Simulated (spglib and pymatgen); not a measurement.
Space group Pbam (No. 55); a = 5.9556 Å, b = 11.5311 Å, c = 3.4056 Å, α = β = γ = 90.00°

| atom | site | symmetry | x | y | z |
|---|---|---|---|---|---|
| Tb | 4g | ..m | 0.1266 | 0.1504 | 0.0000 |
| Mn | 4g | ..m | 0.1314 | 0.4138 | 0.0000 |
| B | 4h | ..m | 0.2824 | 0.3153 | 0.5000 |
| B | 4h | ..m | 0.3612 | 0.4677 | 0.5000 |
| B | 4h | ..m | 0.3876 | 0.0463 | 0.5000 |
| B | 4h | ..m | 0.4762 | 0.1905 | 0.5000 |

Expand the sites to the full conventional cell.

24 atoms, in fractional coordinates:

| atom | x | y | z |
|---|---|---|---|
| Tb | 0.1266 | 0.1504 | 0.0000 |
| Tb | 0.3734 | 0.6504 | 0.0000 |
| Tb | 0.6266 | 0.3496 | 0.0000 |
| Tb | 0.8734 | 0.8496 | 0.0000 |
| Mn | 0.1314 | 0.4138 | 0.0000 |
| Mn | 0.3686 | 0.9138 | 0.0000 |
| Mn | 0.6314 | 0.0862 | 0.0000 |
| Mn | 0.8686 | 0.5862 | 0.0000 |
| B | 0.2176 | 0.8153 | 0.5000 |
| B | 0.2824 | 0.3153 | 0.5000 |
| B | 0.7176 | 0.6847 | 0.5000 |
| B | 0.7824 | 0.1847 | 0.5000 |
| B | 0.1388 | 0.9677 | 0.5000 |
| B | 0.3612 | 0.4677 | 0.5000 |
| B | 0.6388 | 0.5323 | 0.5000 |
| B | 0.8612 | 0.0323 | 0.5000 |
| B | 0.1124 | 0.5463 | 0.5000 |
| B | 0.3876 | 0.0463 | 0.5000 |
| B | 0.6124 | 0.9537 | 0.5000 |
| B | 0.8876 | 0.4537 | 0.5000 |
| B | 0.0238 | 0.6905 | 0.5000 |
| B | 0.4762 | 0.1905 | 0.5000 |
| B | 0.5238 | 0.8095 | 0.5000 |
| B | 0.9762 | 0.3095 | 0.5000 |

The structure is the DFT-relaxed one (GGA, GGA+U or r2SCAN) of Materials Project entry mp-1191670. Analysis: spglib and pymatgen, 0.01 Å.
